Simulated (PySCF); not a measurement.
Gas-phase reaction: 2 GeH3Cl + Ge3H8 = GeH2Cl2 + 2 Ge2H6

Computed with PySCF and rigid-rotor harmonic-oscillator thermochemistry at 1 bar. † marks an energy on the PBE0/def2-TZVP geometry and frequencies; other levels use their own. 6-31G* has spherical d functions here. All species are closed-shell singlets. Ge: all electrons, no relativistic terms. The harmonic model lacks anharmonicity and excited electronic states, which grow with temperature; levels with a mode under 35 cm⁻¹ are left out. Internal rotation in Ge3H8, Ge2H6 is treated as a harmonic vibration of one conformer, which makes the entropy rough.

ΔH° and ΔS° at 298 K: HF/6-31G* 6 kJ, -15 J/K; M06-2X/def2-TZVP† 4 kJ, -14 J/K; PBE/def2-TZVP† -3 kJ, -14 J/K.

With the heat capacities included, give log10 K (1 bar) at 600, 800, 1000, 1200, 1800 K from HF/6-31G*, M06-2X/def2-TZVP†, PBE/def2-TZVP†.


```json
[
 {"T (K)": "600", "HF/6-31G*": "-1.3", "M06-2X/def2-TZVP†": "-1.0", "PBE/def2-TZVP†": "-0.5"},
 {"T (K)": "800", "HF/6-31G*": "-1.1", "M06-2X/def2-TZVP†": "-0.9", "PBE/def2-TZVP†": "-0.5"},
 {"T (K)": "1000", "HF/6-31G*": "-1.0", "M06-2X/def2-TZVP†": "-0.9", "PBE/def2-TZVP†": "-0.5"},
 {"T (K)": "1200", "HF/6-31G*": "-1.0", "M06-2X/def2-TZVP†": "-0.8", "PBE/def2-TZVP†": "-0.6"},
 {"T (K)": "1800", "HF/6-31G*": "-0.9", "M06-2X/def2-TZVP†": "-0.8", "PBE/def2-TZVP†": "-0.6"}
]
```
